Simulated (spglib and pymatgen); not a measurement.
## Ni2GeO4 in Fd-3m

```cif
data_Ge8Ni16O32
_chemical_formula_sum 'Ni16 Ge8 O32'
_space_group_name_H-M_alt 'Fd-3m :1'
_space_group_IT_number 227
_space_group_name_Hall 'F 4d 2 3 -1d'
_cell_length_a 8.22095
_cell_length_b 8.22095
_cell_length_c 8.22095
_cell_angle_alpha 90.000
_cell_angle_beta 90.000
_cell_angle_gamma 90.000
loop_
_atom_site_label
_atom_site_type_symbol
_atom_site_symmetry_multiplicity
_atom_site_Wyckoff_symbol
_atom_site_fract_x
_atom_site_fract_y
_atom_site_fract_z
_atom_site_occupancy
Ni1 Ni 16 d 0.62500 0.62500 0.62500 1
Ge1 Ge 8 a 0.00000 0.00000 0.00000 1
O1 O 32 e 0.37530 0.37530 0.37530 1
```

Question: What layers does a cut along (111) meet, and what is the surface unit cell?

Answer: Surface mesh 5.813 Å × 5.813 Å, angle 120.0°, area 29.26 Å². The stacking repeats (up to a lateral shift) every 4.746 Å. Layers (atoms within 0.1 Å grouped), per mesh:

```json
[
 {"layer": "1", "height (Å)": "0.00", "atoms": "Ni3", "formal charge": "+6", "gap to next (Å)": "1.18"},
 {"layer": "2", "height (Å)": "1.18", "atoms": "O4", "formal charge": "-8", "gap to next (Å)": "0.60"},
 {"layer": "3", "height (Å)": "1.78", "atoms": "Ge", "formal charge": "+4", "gap to next (Å)": "0.59"},
 {"layer": "4", "height (Å)": "2.37", "atoms": "Ni", "formal charge": "+2", "gap to next (Å)": "0.59"},
 {"layer": "5", "height (Å)": "2.97", "atoms": "Ge", "formal charge": "+4", "gap to next (Å)": "0.60"},
 {"layer": "6", "height (Å)": "3.56", "atoms": "O4", "formal charge": "-8", "gap to next (Å)": "1.18"}
]
```

With formal charges Ni +2, Ge +4, O -2: every repeat unit of whole layers carries a dipole, Tasker type III (polar); the ideal cut needs charge compensation.

Structure: Materials Project mp-22638, relaxed with DFT. By spglib and pymatgen, symprec 0.01 Å.
